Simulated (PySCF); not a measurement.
Gas-phase reaction: 2 GaH + O2 + 2 F = 2 GaF + 2 OH

Energies from PySCF (xtb for GFN2), thermal terms from the rigid-rotor harmonic-oscillator model, ideal gas at 1 bar. † marks an energy on the PBE0/def2-TZVP geometry and frequencies; other levels use their own. MP2 freezes the core. 6-31G* has spherical d functions here. Open shells (unrestricted): O2 (multiplicity 3), F (multiplicity 2, electronic degeneracy 6), OH (multiplicity 2, electronic degeneracy 4); the rest are closed-shell singlets. GFN2 has no spin-polarisation term. Spin-orbit splitting is ignored; it lowers the true energy and changes the entropy of F, OH. B3LYP is the form with VWN-RPA correlation. Ga: all electrons, no relativistic terms. GaH: computed as isolated molecules; such fragments, hydroxides, amides, oligomers or adducts are transient or little studied in the gas. MP2 isn't extrapolated to the basis-set limit; its ΔH°(298 K) is -926.8 kJ in def2-SVP and -998.2 kJ in def2-TZVPP. The harmonic model lacks anharmonicity and excited electronic states, which grow with temperature; levels with a mode under 35 cm⁻¹ are left out.

```json
[
 {"level": "B3LYP/6-31G*", "ΔE electronic, kJ": "-917", "ΔH°(298 K), kJ": "-897", "ΔS°(298 K), J/K": "-102", "ΔG°(1000 K), kJ": "-792"},
 {"level": "B3LYP/def2-TZVP†", "ΔE electronic, kJ": "-961", "ΔH°(298 K), kJ": "-941", "ΔS°(298 K), J/K": "-102", "ΔG°(1000 K), kJ": "-837"},
 {"level": "BLYP/def2-TZVP†", "ΔE electronic, kJ": "-963", "ΔH°(298 K), kJ": "-943", "ΔS°(298 K), J/K": "-102", "ΔG°(1000 K), kJ": "-839"},
 {"level": "GFN2-xTB", "ΔE electronic, kJ": "-1113", "ΔH°(298 K), kJ": "-1089", "ΔS°(298 K), J/K": "-103", "ΔG°(1000 K), kJ": "-982"},
 {"level": "HF/def2-TZVP†", "ΔE electronic, kJ": "-831", "ΔH°(298 K), kJ": "-811", "ΔS°(298 K), J/K": "-102", "ΔG°(1000 K), kJ": "-706"},
 {"level": "MP2/def2-TZVPP†", "ΔE electronic, kJ": "-1018", "ΔH°(298 K), kJ": "-998", "ΔS°(298 K), J/K": "-102", "ΔG°(1000 K), kJ": "-894"},
 {"level": "PBE/def2-SVP", "ΔE electronic, kJ": "-926", "ΔH°(298 K), kJ": "-906", "ΔS°(298 K), J/K": "-102", "ΔG°(1000 K), kJ": "-802"},
 {"level": "PBE0/def2-TZVP", "ΔE electronic, kJ": "-945", "ΔH°(298 K), kJ": "-926", "ΔS°(298 K), J/K": "-102", "ΔG°(1000 K), kJ": "-821"},
 {"level": "r2SCAN/def2-TZVP†", "ΔE electronic, kJ": "-969", "ΔH°(298 K), kJ": "-949", "ΔS°(298 K), J/K": "-102", "ΔG°(1000 K), kJ": "-845"},
 {"level": "LDA/def2-TZVP†", "ΔE electronic, kJ": "-1043", "ΔH°(298 K), kJ": "-1023", "ΔS°(298 K), J/K": "-102", "ΔG°(1000 K), kJ": "-918"},
 {"level": "ωB97M-V/def2-TZVP†", "ΔE electronic, kJ": "-971", "ΔH°(298 K), kJ": "-951", "ΔS°(298 K), J/K": "-102", "ΔG°(1000 K), kJ": "-847"}
]
```
ΔH° is lowest at GFN2-xTB and highest at HF/def2-TZVP†. No reference value is set beside these.
